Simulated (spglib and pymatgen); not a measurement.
## EuCu₉Sn₄: a form to analyse

```cif
data_Cu36Eu4Sn16
_chemical_formula_sum 'Eu4 Cu36 Sn16'
_space_group_name_H-M_alt 'I4/mcm'
_space_group_IT_number 140
_space_group_name_Hall '-I 4 2c'
_cell_length_a 8.66981
_cell_length_b 8.66981
_cell_length_c 12.46527
_cell_angle_alpha 90.000
_cell_angle_beta 90.000
_cell_angle_gamma 90.000
loop_
_atom_site_label
_atom_site_type_symbol
_atom_site_symmetry_multiplicity
_atom_site_Wyckoff_symbol
_atom_site_fract_x
_atom_site_fract_y
_atom_site_fract_z
_atom_site_occupancy
Eu1 Eu 4 a 0.00000 0.00000 0.25000 1
Cu1 Cu 16 l 0.10825 0.39175 0.17386 1
Cu2 Cu 16 k 0.05492 0.20125 0.00000 1
Cu3 Cu 4 d 0.00000 0.50000 0.00000 1
Sn1 Sn 16 l 0.31445 0.18555 0.12650 1
```

Question: Compute the powder pattern for Fe Kα radiation (λ = 1.93735 Å).

Answer: Simulated powder pattern, Fe Kα, λ = 1.93735 Å (kinematic, ideal powder, no thermal factors, no anomalous dispersion; the 30 strongest lines at most, above 1 %, up to 2θ = 90°):

```tsv
2θ (°)	d (Å)	I/Imax (%)	hkl
18.18	6.130	11	(110)
30.34	3.702	15	(211)
31.59	3.559	12	(202)
36.84	3.065	25	(220)
39.96	2.835	14	(213)
40.82	2.778	39	(114)
41.24	2.751	33	(222)
41.38	2.742	33	(310)
45.02	2.530	97	(204)
45.41	2.510	91	(312)
52.63	2.185	7.5	(224)
55.02	2.097	59	(215)
55.48	2.081	77	(323)
55.58	2.078	11	(006)
55.70	2.073	100	(411)
56.15	2.058	16	(314)
56.59	2.043	23	(330)
58.98	1.968	15	(116)
59.85	1.942	13	(332)
62.17	1.876	13	(413)
65.97	1.779	19	(404)
69.06	1.709	17	(334)
71.61	1.656	7.5	(316)
72.10	1.646	10	(424)
72.39	1.640	8.3	(512)
76.88	1.558	11	(008)
78.40	1.533	7.9	(440)
80.93	1.493	13	(514)
81.31	1.487	14	(530)
83.35	1.457	11	(336)
```

Structure: Materials Project mp-568497, relaxed with DFT. Worked out with spglib and pymatgen to 0.01 Å.
